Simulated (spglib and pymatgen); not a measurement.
# RbCaBr$_{3}$ in Pnma

Space group Pnma (No. 62); a = 9.693 Å, b = 4.378 Å, c = 16.095 Å, α = 90.00°, β = 90.00°, γ = 90.00°

```
atom  site  symmetry       x       y       z
----  ----  --------  ------  ------  ------
Rb      4c       .m.  0.0705  0.2500  0.1782
Ca      4c       .m.  0.1696  0.7500  0.4445
Br      4c       .m.  0.1652  0.7500  0.0096
Br      4c       .m.  0.4806  0.2500  0.1030
Br      4c       .m.  0.2075  0.2500  0.7864
```

Task: How many optical modes are there at Γ, of which symmetry, and which show in IR and Raman spectra?

Result: Point group mmm, 20 atoms in the primitive cell, 60 modes. Γ = 10Ag + 5B1g + 10B2g + 5B3g + 5Au + 10B1u + 5B2u + 10B3u. Acoustic: B1u + B2u + B3u. IR active: 9B1u + 4B2u + 9B3u. Raman active: 10Ag + 5B1g + 10B2g + 5B3g. Silent: 5Au. (Labels as in phonopy's character tables, standard setting.)

Structure: Materials Project mp-998536, relaxed with DFT. Worked out with spglib and pymatgen to 0.01 Å.
